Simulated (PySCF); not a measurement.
Gas-phase reaction: 2 SbBr3 = 2 Sb + 3 Br2

Method: PySCF energies plus ideal-gas RRHO corrections (1 bar). † marks an energy on the PBE0/def2-TZVP geometry and frequencies. MP2 and CCSD(T) freeze the core. Open shells (unrestricted): Sb (multiplicity 4); the rest are closed-shell singlets. B3LYP is the form with VWN-RPA correlation. Sb: scalar-relativistic def2 core potential, no spin-orbit coupling. Br: all electrons, no relativistic terms. MP2 isn't extrapolated to the basis-set limit; its ΔH°(298 K) is 901.7 kJ in def2-SVP and 981.8 kJ in def2-TZVPP. CCSD(T) isn't extrapolated to the basis-set limit; its ΔH°(298 K) is 852.1 kJ in def2-SVP and 946.5 kJ in def2-TZVPP. The harmonic model lacks anharmonicity and excited electronic states, which grow with temperature; levels with a mode under 35 cm⁻¹ are left out. Soft modes under 120 cm⁻¹ make the harmonic entropy rough for SbBr3.

ΔH° and ΔS° at 298 K: B3LYP/def2-TZVP† 991 kJ, 346 J/K; BLYP/def2-TZVP† 992 kJ, 346 J/K; CCSD(T)/def2-TZVPP† 946 kJ, 346 J/K; M06-2X/def2-TZVP† 905 kJ, 346 J/K; MP2/def2-TZVPP† 982 kJ, 346 J/K.

Q: With the heat capacities included, give log10 K (1 bar) at 600, 800, 1400, 1800, 2000 K from B3LYP/def2-TZVP†, BLYP/def2-TZVP†, CCSD(T)/def2-TZVPP†, M06-2X/def2-TZVP†, MP2/def2-TZVPP†.

A: 
```json
[
 {"T (K)": "600", "B3LYP/def2-TZVP†": "-68.3", "BLYP/def2-TZVP†": "-68.4", "CCSD(T)/def2-TZVPP†": "-64.4", "M06-2X/def2-TZVP†": "-60.9", "MP2/def2-TZVPP†": "-67.5"},
 {"T (K)": "800", "B3LYP/def2-TZVP†": "-46.9", "BLYP/def2-TZVP†": "-46.9", "CCSD(T)/def2-TZVPP†": "-43.9", "M06-2X/def2-TZVP†": "-41.2", "MP2/def2-TZVPP†": "-46.2"},
 {"T (K)": "1400", "B3LYP/def2-TZVP†": "-19.4", "BLYP/def2-TZVP†": "-19.4", "CCSD(T)/def2-TZVPP†": "-17.7", "M06-2X/def2-TZVP†": "-16.2", "MP2/def2-TZVPP†": "-19.0"},
 {"T (K)": "1800", "B3LYP/def2-TZVP†": "-11.3", "BLYP/def2-TZVP†": "-11.3", "CCSD(T)/def2-TZVPP†": "-10.0", "M06-2X/def2-TZVP†": "-8.8", "MP2/def2-TZVPP†": "-11.0"},
 {"T (K)": "2000", "B3LYP/def2-TZVP†": "-8.5", "BLYP/def2-TZVP†": "-8.5", "CCSD(T)/def2-TZVPP†": "-7.3", "M06-2X/def2-TZVP†": "-6.2", "MP2/def2-TZVPP†": "-8.2"}
]
```
